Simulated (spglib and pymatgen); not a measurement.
Simulated powder pattern, Co Kα, λ = 1.79026 Å (kinematic, ideal powder, no thermal factors, no anomalous dispersion; the 14 strongest lines at most, above 1 %, up to 2θ = 90°):

```csv
2θ (°),I/Imax (%)
23.47,19
31.33,15
39.51,100
41.05,51
45.62,15
46.20,28
48.00,22
50.06,35
58.44,19
58.86,13
70.48,17
71.88,14
83.70,19
86.83,12
```

To which candidate does the pattern belong?
(A) Eu(GeIr)2, I4/mmm (No. 139), a = b = 4.1833 Å, c = 10.5432 Å, α = β = γ = 90.00°
(B) Sr(GeIr)2, I4/mmm (No. 139), a = b = 4.2043 Å, c = 10.8015 Å, α = β = γ = 90.00°
(C) ErGe2Ir, Immm (No. 71), a = 4.2310 Å, b = 8.8031 Å, c = 16.0084 Å, α = β = γ = 90.00°
(D) LaGeIr, I4₁md (No. 109), a = b = 4.3748 Å, c = 14.2350 Å, α = β = γ = 90.00°

C, ErGe2Ir, Immm (No. 71), a = 4.2310 Å, b = 8.8031 Å, c = 16.0084 Å, α = β = γ = 90.00°

Other candidates: LaGeIr, DFT-relaxed, Materials Project mp-1077512; Eu(GeIr)2, DFT-relaxed, Materials Project mp-570058; Sr(GeIr)2, DFT-relaxed, Materials Project mp-978853.

Structure: Materials Project mp-18606, relaxed with DFT. By spglib and pymatgen, symprec 0.01 Å.
